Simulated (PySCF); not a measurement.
Gas-phase reaction: 2 SnCl4 + C4H10 (isobutane) ⇌ 2 SnHCl3 + 2 Cl + 4 CH2

Energies from PySCF, thermal terms from the rigid-rotor harmonic-oscillator model, ideal gas at 1 bar. † marks an energy on the PBE0/def2-TZVP geometry and frequencies; other levels use their own. MP2 and CCSD(T) freeze the core. Open shells (unrestricted): Cl (multiplicity 2, electronic degeneracy 6), CH2 (multiplicity 3); the rest are closed-shell singlets. Spin-orbit splitting is ignored; it lowers the true energy and changes the entropy of Cl. Sn: scalar-relativistic def2 core potential, no spin-orbit coupling. SnHCl3: computed as isolated molecules; such fragments, hydroxides, amides, oligomers or adducts are transient or little studied in the gas. MP2 isn't extrapolated to the basis-set limit; its ΔH°(298 K) is 2194.9 kJ in def2-SVP and 2275.1 kJ in def2-TZVPP. CCSD(T) isn't extrapolated to the basis-set limit. The harmonic model lacks anharmonicity and excited electronic states, which grow with temperature; levels with a mode under 35 cm⁻¹ are left out. Internal rotation in C4H10 (isobutane) is treated as a harmonic vibration of one conformer, which makes the entropy rough. Soft modes under 120 cm⁻¹ make the harmonic entropy rough for SnCl4, SnHCl3.

```json
[
 {"level": "CCSD(T)/def2-SVP†", "ΔE electronic, kJ": "2236", "ΔH°(298 K), kJ": "2130", "ΔS°(298 K), J/K": "780", "ΔG°(600 K), kJ": "1656"},
 {"level": "M06-2X/def2-TZVP†", "ΔE electronic, kJ": "2339", "ΔH°(298 K), kJ": "2233", "ΔS°(298 K), J/K": "780", "ΔG°(600 K), kJ": "1760"},
 {"level": "MP2/def2-SVP†", "ΔE electronic, kJ": "2301", "ΔH°(298 K), kJ": "2195", "ΔS°(298 K), J/K": "780", "ΔG°(600 K), kJ": "1721"},
 {"level": "MP2/def2-TZVPP†", "ΔE electronic, kJ": "2381", "ΔH°(298 K), kJ": "2275", "ΔS°(298 K), J/K": "780", "ΔG°(600 K), kJ": "1801"},
 {"level": "PBE/def2-SVP", "ΔE electronic, kJ": "2391", "ΔH°(298 K), kJ": "2289", "ΔS°(298 K), J/K": "779", "ΔG°(600 K), kJ": "1816"},
 {"level": "PBE0/def2-TZVP", "ΔE electronic, kJ": "2318", "ΔH°(298 K), kJ": "2212", "ΔS°(298 K), J/K": "780", "ΔG°(600 K), kJ": "1739"},
 {"level": "r2SCAN/def2-TZVP†", "ΔE electronic, kJ": "2264", "ΔH°(298 K), kJ": "2158", "ΔS°(298 K), J/K": "780", "ΔG°(600 K), kJ": "1684"},
 {"level": "LDA/def2-TZVP†", "ΔE electronic, kJ": "2715", "ΔH°(298 K), kJ": "2609", "ΔS°(298 K), J/K": "780", "ΔG°(600 K), kJ": "2135"},
 {"level": "ωB97M-V/def2-TZVP†", "ΔE electronic, kJ": "2368", "ΔH°(298 K), kJ": "2262", "ΔS°(298 K), J/K": "780", "ΔG°(600 K), kJ": "1789"}
]
```
ΔH° is lowest at CCSD(T)/def2-SVP† and highest at LDA/def2-TZVP†. No reference value is set beside these.
